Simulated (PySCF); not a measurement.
Computed shifts of a molecule C2H4F2OSi, PySCF with PBE/pcSseg-1, GIAO, gas phase, atoms alike by connectivity averaged where their shifts nearly agree, in ppm (number of nuclei): ¹⁹F: -80.1 (2). ¹³C: 141.2 (1), 56.6 (1). ²⁹Si: -7.5 (1). ¹H: 5.65 (2), 4.46 (2). References: ¹⁹F against CFCl3 (σ = 133.6 ppm); ¹³C against TMS (σ = 182.0 ppm); ¹⁷O against H2O (σ = 334.3 ppm); ²⁹Si against TMS (σ = 335.4 ppm); ¹H against TMS (σ = 31.49 ppm), references at their B3LYP-D3(BJ)/def2-TZVP geometries, non-relativistic. The structure is a stationary point at B3LYP-D3(BJ)/def2-SVP. The values are those of a single conformer.

Problem. Which structure fits?
A) O=C[C@H](F)[SiH2]F
B) FC1(F)OC[SiH2]1
C) C=C[Si](O)(F)F
D) O=C[SiH2]C(F)F

Solution. B, FC1(F)OC[SiH2]1
